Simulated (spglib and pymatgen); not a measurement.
```yaml
crystal:
  lattice:
    - [10.08242, 0.00000, 0.00000]
    - [0.00000, 19.29573, 0.00000]
    - [0.00000, 0.00000, 3.68216]
  atoms:
    - { symbol: K, position: [0.30697, 0.30410, 0.00000] }
    - { symbol: K, position: [0.69303, 0.69590, 0.00000] }
    - { symbol: K, position: [0.80697, 0.19590, 0.00000] }
    - { symbol: K, position: [0.19303, 0.80410, 0.00000] }
    - { symbol: Si, position: [0.40701, 0.03575, 0.50000] }
    - { symbol: Si, position: [0.59299, 0.96425, 0.50000] }
    - { symbol: Si, position: [0.90701, 0.46425, 0.50000] }
    - { symbol: Si, position: [0.09299, 0.53575, 0.50000] }
    - { symbol: Si, position: [0.11181, 0.01478, 0.00000] }
    - { symbol: Si, position: [0.88819, 0.98522, 0.00000] }
    - { symbol: Si, position: [0.61181, 0.48522, 0.00000] }
    - { symbol: Si, position: [0.38819, 0.51478, 0.00000] }
    - { symbol: Si, position: [0.17348, 0.13167, 0.00000] }
    - { symbol: Si, position: [0.82652, 0.86833, 0.00000] }
    - { symbol: Si, position: [0.67348, 0.36833, 0.00000] }
    - { symbol: Si, position: [0.32652, 0.63167, 0.00000] }
    - { symbol: As, position: [0.10176, 0.19639, 0.50000] }
    - { symbol: As, position: [0.89824, 0.80361, 0.50000] }
    - { symbol: As, position: [0.60176, 0.30361, 0.50000] }
    - { symbol: As, position: [0.39824, 0.69639, 0.50000] }
    - { symbol: As, position: [0.28180, 0.45932, 0.50000] }
    - { symbol: As, position: [0.71820, 0.54068, 0.50000] }
    - { symbol: As, position: [0.78180, 0.04068, 0.50000] }
    - { symbol: As, position: [0.21820, 0.95932, 0.50000] }
    - { symbol: As, position: [0.41211, 0.11370, 0.00000] }
    - { symbol: As, position: [0.58789, 0.88630, 0.00000] }
    - { symbol: As, position: [0.91211, 0.38630, 0.00000] }
    - { symbol: As, position: [0.08789, 0.61370, 0.00000] }
```

Q: Convert this structure to an XYZ file.

A: 
```xyz
28
Lattice="10.0824 0.0000 0.0000 0.0000 19.2957 0.0000 0.0000 0.0000 3.6822" Properties=species:S:1:pos:R:3 pbc="T T T"
K      3.0950     5.8678     0.0000
K      6.9874    13.4279     0.0000
K      8.1362     3.7800     0.0000
K      1.9462    15.5157     0.0000
Si     4.1036     0.6898     1.8411
Si     5.9788    18.6059     1.8411
Si     9.1449     8.9580     1.8411
Si     0.9376    10.3377     1.8411
Si     1.1273     0.2852     0.0000
Si     8.9551    19.0105     0.0000
Si     6.1685     9.3627     0.0000
Si     3.9139     9.9331     0.0000
Si     1.7491     2.5407     0.0000
Si     8.3333    16.7551     0.0000
Si     6.7903     7.1072     0.0000
Si     3.2921    12.1885     0.0000
As     1.0260     3.7895     1.8411
As     9.0564    15.5062     1.8411
As     6.0672     5.8584     1.8411
As     4.0152    13.4374     1.8411
As     2.8412     8.8629     1.8411
As     7.2412    10.4328     1.8411
As     7.8824     0.7850     1.8411
As     2.2000    18.5108     1.8411
As     4.1551     2.1939     0.0000
As     5.9274    17.1018     0.0000
As     9.1963     7.4539     0.0000
As     0.8861    11.8418     0.0000
```

Structure: Materials Project mp-1211981, relaxed with DFT. (spglib and pymatgen; tolerance 0.01 Å.)
